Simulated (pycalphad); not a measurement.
All values are pycalphad results on the COST 507 light-alloy database (1999) (1 atm), not direct measurements. The data set is of 1999 and partly superseded. Amounts are mole fractions of atoms.

Give the equilibrium state of Li-47.04Al (wt.%) at 252 °C.

AL4LI9, fraction 0.552, with 63.3 Al wt.%; liquid, fraction 0.448, with 12.8 Al wt.%.

Give the equilibrium state of Li-47.04Al (wt.%) at 77 °C.


```
T = 350.00 K, P = 101325 Pa, N = 1 mol of atoms
G = -17756 J/mol, H = -7301 J/mol, S = 29.87 J/(mol K)  (SER reference)
chemical potentials (J/mol): Li -10300, Al -50389
phase             fraction      x(Li)      x(Al)
AL4LI9              0.6044     0.6923     0.3077
BCC_A2              0.3956     0.9999   7.66e-05
```

Database names, with the compositions (at.%) that they take in these runs: AL4LI9: Li 69 Al 31. BCC_A2 is bcc.
